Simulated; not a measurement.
Input for the program: R-r2SCAN/def2-TZVPPD on C3H8 (SMILES CCC) with ghost functions, monomers drawn apart or pushed together. Files ending in .json are basis or fitting sets from the Basis Set Exchange.

Input for the program:
```yaml
crystal:
  periodic: [false, false, false]
  atoms:
    - {symbol: C, position_ang: [0.19633590, 1.27118333, 3.21347386]}
    - {symbol: C, position_ang: [0.46644414, -0.23097993, 3.23530239]}
    - {symbol: C, position_ang: [-0.81374313, -1.05943607, 3.30395494]}
    - {symbol: H, position_ang: [1.12308442, 1.84523099, 3.15430037]}
    - {symbol: H, position_ang: [-0.42290110, 1.54533920, 2.35612568]}
    - {symbol: H, position_ang: [-0.33411882, 1.58587944, 4.11558839]}
    - {symbol: H, position_ang: [1.10515516, -0.47462414, 4.08944086]}
    - {symbol: H, position_ang: [1.03619813, -0.51248554, 2.34470259]}
    - {symbol: H, position_ang: [-0.59974275, -2.12998450, 3.30884094]}
    - {symbol: H, position_ang: [-1.38057715, -0.82829593, 4.20921684]}
    - {symbol: H, position_ang: [-1.46134598, -0.85113497, 2.44903770]}
basis:
  gaussian:
    orbitals: def2-TZVPPD.json
    ghost_atoms:
      - {symbol: P, position_ang: [-0.34391695, -0.01234497, -0.17922877]}
      - {symbol: H, position_ang: [0.09115328, -1.31062611, 0.18881513]}
      - {symbol: H, position_ang: [-0.02942802, -0.19998314, -1.55006455]}
      - {symbol: H, position_ang: [0.90720725, 0.58561092, 0.11644381]}
hamiltonian:
  xc: {name: r2SCAN}
scf: {lower_state_search: off}
```

Output:

```
Functional definition: r2SCAN
[...]
these checks for a lower state are left out or cut short: stability, starts, cluster_reference, orbital_swaps, neighbouring_geometries, increment
integrals: 0.32 GiB planned
1461 factors; their error is unknown
mean field: 1.54 GiB planned
mean field evaluation 1: about -3228.9207 eV, gradient 7.1e1 eV
mean field evaluation 2: about -3216.9296 eV, gradient 9.6e1 eV
mean field evaluation 4: about -3240.9553 eV, gradient 4.2e0 eV
mean field evaluation 8: about -3241.0019 eV, gradient 4.6e-2 eV
mean field evaluation 16: about -3240.9554 eV, gradient 1.4e-2 eV
mean field -3240.95542535 eV, -119.1029150831 hartree, gradient 1.4e-6 eV, S^2 0.000000; 0 other end points of the search recorded, 0 dependent functions left out
reference -3240.95543844 eV, -119.1029155642 hartree; 13, 13 occupied and 333, 333 virtual orbitals, 1461 factors
Total energy: -3240.95543844 eV, -119.1029155642 hartree
Checks for a lower state left out: stability, starts, cluster_reference, orbital_swaps, neighbouring_geometries, increment
```

Self-consistency was reached.

Cost: roughly 9 core-seconds.
